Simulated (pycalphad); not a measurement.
**Freezing of Al-Sn-Zn alloys with rising Zn**

CALPHAD calculation (pycalphad, COST 507 light-alloy database (1999)), 1 atm. The data set is of 1999 and partly superseded. Amounts are mole fractions of atoms.

Scheil-Gulliver runs (no diffusion in the solid, steps of 2 K) beside full equilibrium.

| alloy | liquidus (K) | Scheil, half solid (K) | Scheil, 80 % solid (K) | Scheil, invariant end (K) | liquid left at that end | equilibrium solidus (K) |
|---|---|---|---|---|---|---|
| Al-3.21Sn-5.51Zn (at.%) | 896 | 874 | 833 | 471 | 0.04 | 471 |
| Al-3.21Sn-8.27Zn (at.%) | 887 | 862 | 812 | 471 | 0.04 | 471 |
| Al-3.21Sn-11.03Zn (at.%) | 878 | 850 | 790 | 471 | 0.04 | 471 |
| Al-3.21Sn-22.06Zn (at.%) | [?] | [?] | [?] | 471 | 0.04 | 471 |

Complete the blanks.


- Al-3.21Sn-22.06Zn (at.%), liquidus (K): 847
- Al-3.21Sn-22.06Zn (at.%), Scheil, half solid (K): 806
- Al-3.21Sn-22.06Zn (at.%), Scheil, 80 % solid (K): 638
